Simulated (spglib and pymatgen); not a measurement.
**SmPRu$_{2}$C structure problem**

SmPRu2C: orthorhombic, a = 3.8641 Å, b = 11.0106 Å, c = 7.1346 Å, α = 90.00°, β = 90.00°, γ = 90.00°.

**Question.** Give the spacings of the planes (120) and (2 3 -1) and the angle between them.

**Answer.** d(120) = 3.163 Å, d(2 3 -1) = 1.663 Å, angle between normals 15.3°; both lie in the zone [-2 1 -1].

**Question.** Give the spacings of the planes (-2 1 3) and (-1 1 3) and the angle between them.

**Answer.** d(-2 1 3) = 1.486 Å, d(-1 1 3) = 1.992 Å, angle between normals 19.2°; both lie in the zone [0 3 -1].

**Question.** Compute d for (2 2 -1) and (232) and their interplanar angle.

**Answer.** d(2 2 -1) = 1.766 Å, d(232) = 1.542 Å, angle between normals 40.8°; both lie in the zone [7 -6 2].

Structure: Materials Project mp-1079697, relaxed with DFT. By spglib and pymatgen, symprec 0.01 Å.
